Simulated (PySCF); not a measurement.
Gas-phase reaction: 2 AlCl3.H2O = AlH3 + O2 + 3 Cl2 + AlH

Energies from PySCF, thermal terms from the rigid-rotor harmonic-oscillator model, ideal gas at 1 bar. † marks an energy on the PBE0/def2-TZVP geometry and frequencies. MP2 and CCSD(T) freeze the core. Open shells (unrestricted): O2 (multiplicity 3); the rest are closed-shell singlets. B3LYP is the form with VWN-RPA correlation. Adducts (AlCl3.H2O) have no counterpoise correction, and HF, PBE, BLYP, B3LYP and PBE0 lack dispersion. AlCl3.H2O, AlH3: computed as isolated molecules; such fragments, hydroxides, amides, oligomers or adducts are transient or little studied in the gas. MP2 isn't extrapolated to the basis-set limit; its ΔH°(298 K) is 2369.9 kJ in def2-SVP and 2350.7 kJ in def2-TZVPP. CCSD(T) isn't extrapolated to the basis-set limit; its ΔH°(298 K) is 2257.9 kJ in def2-SVP and 2241.7 kJ in def2-TZVPP. The harmonic model lacks anharmonicity and excited electronic states, which grow with temperature; levels with a mode under 35 cm⁻¹ are left out. Soft modes under 120 cm⁻¹ make the harmonic entropy rough for AlCl3.H2O.

ΔH° and ΔS° at 298 K: B3LYP/def2-TZVP† 2107 kJ, 514 J/K; CCSD(T)/def2-SVP† 2258 kJ, 514 J/K; M06-2X/def2-TZVP† 2269 kJ, 514 J/K; MP2/def2-SVP† 2370 kJ, 514 J/K; MP2/def2-TZVPP† 2351 kJ, 514 J/K; PBE/def2-TZVP† 2084 kJ, 514 J/K.

**Question.** With the heat capacities included, give log10 K (1 bar) at 500, 800, 1000, 1200, 2000 K from B3LYP/def2-TZVP†, CCSD(T)/def2-SVP†, M06-2X/def2-TZVP†, MP2/def2-SVP†, MP2/def2-TZVPP†, PBE/def2-TZVP†.

**Answer.** 
```
T (K)  B3LYP/def2-TZVP†  CCSD(T)/def2-SVP†  M06-2X/def2-TZVP†  MP2/def2-SVP†  MP2/def2-TZVPP†  PBE/def2-TZVP†
-----  ----------------  -----------------  -----------------  -------------  ---------------  --------------
500              -193.4             -209.2             -210.4         -220.9           -218.9          -191.0
800              -111.2             -121.1             -121.8         -128.4           -127.1          -109.7
1000              -83.9              -91.8              -92.4          -97.7            -96.7           -82.7
1200              -65.8              -72.3              -72.8          -77.2            -76.4           -64.8
2000              -29.7              -33.6              -33.9          -36.6            -36.0           -29.1
```
